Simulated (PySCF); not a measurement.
Gas-phase reaction: 2 O₃ + 6 SiCl = Si₃O₃ + 3 SiOCl₂

Method: PySCF energies plus ideal-gas RRHO corrections (1 bar). † marks an energy on the PBE0/def2-TZVP geometry and frequencies; other levels use their own. MP2 and CCSD(T) freeze the core. Open shells (unrestricted): SiCl (multiplicity 2, electronic degeneracy 4); the rest are closed-shell singlets. Spin-orbit splitting is ignored; it lowers the true energy and changes the entropy of SiCl. Si₃O₃, SiOCl₂: computed as isolated molecules; such fragments, hydroxides, amides, oligomers or adducts are transient or little studied in the gas. MP2 isn't extrapolated to the basis-set limit; its ΔH°(298 K) is -3154.5 kJ in def2-SVP and -3399.0 kJ in def2-TZVPP. CCSD(T) isn't extrapolated to the basis-set limit; its ΔH°(298 K) is -3029.5 kJ in def2-SVP and -3275.2 kJ in def2-TZVPP. The harmonic model lacks anharmonicity and excited electronic states, which grow with temperature; levels with a mode under 35 cm⁻¹ are left out. Strong static correlation: O₃. Soft modes under 120 cm⁻¹ make the harmonic entropy rough for Si₃O₃. Warning, large T1 diagnostic: O₃ (CCSD(T)/def2-SVP†, CCSD(T)/def2-TZVPP†).

ΔH° and ΔS° at 298 K: BLYP/def2-TZVP† -3014 kJ, -672 J/K; CCSD(T)/def2-SVP† -3029 kJ, -672 J/K; CCSD(T)/def2-TZVPP† -3275 kJ, -672 J/K; MP2/def2-SVP† -3155 kJ, -672 J/K; PBE/def2-SVP -2893 kJ, -664 J/K; PBE/def2-TZVP† -3033 kJ, -672 J/K.

Task: With the heat capacities included, give log10 K (1 bar) at 1000, 1600, 1800, 2000, 2500 K from BLYP/def2-TZVP†, CCSD(T)/def2-SVP†, CCSD(T)/def2-TZVPP†, MP2/def2-SVP†, PBE/def2-SVP, PBE/def2-TZVP†.

Result: 
```json
[
 {"T (K)": "1000", "BLYP/def2-TZVP†": "123.0", "CCSD(T)/def2-SVP†": "123.8", "CCSD(T)/def2-TZVPP†": "136.7", "MP2/def2-SVP†": "130.4", "PBE/def2-SVP": "117.2", "PBE/def2-TZVP†": "124.0"},
 {"T (K)": "1600", "BLYP/def2-TZVP†": "64.6", "CCSD(T)/def2-SVP†": "65.1", "CCSD(T)/def2-TZVPP†": "73.1", "MP2/def2-SVP†": "69.2", "PBE/def2-SVP": "61.1", "PBE/def2-TZVP†": "65.2"},
 {"T (K)": "1800", "BLYP/def2-TZVP†": "53.9", "CCSD(T)/def2-SVP†": "54.3", "CCSD(T)/def2-TZVPP†": "61.4", "MP2/def2-SVP†": "57.9", "PBE/def2-SVP": "50.8", "PBE/def2-TZVP†": "54.4"},
 {"T (K)": "2000", "BLYP/def2-TZVP†": "45.3", "CCSD(T)/def2-SVP†": "45.7", "CCSD(T)/def2-TZVPP†": "52.1", "MP2/def2-SVP†": "48.9", "PBE/def2-SVP": "42.6", "PBE/def2-TZVP†": "45.8"},
 {"T (K)": "2500", "BLYP/def2-TZVP†": "29.9", "CCSD(T)/def2-SVP†": "30.2", "CCSD(T)/def2-TZVPP†": "35.4", "MP2/def2-SVP†": "32.8", "PBE/def2-SVP": "27.8", "PBE/def2-TZVP†": "30.3"}
]
```
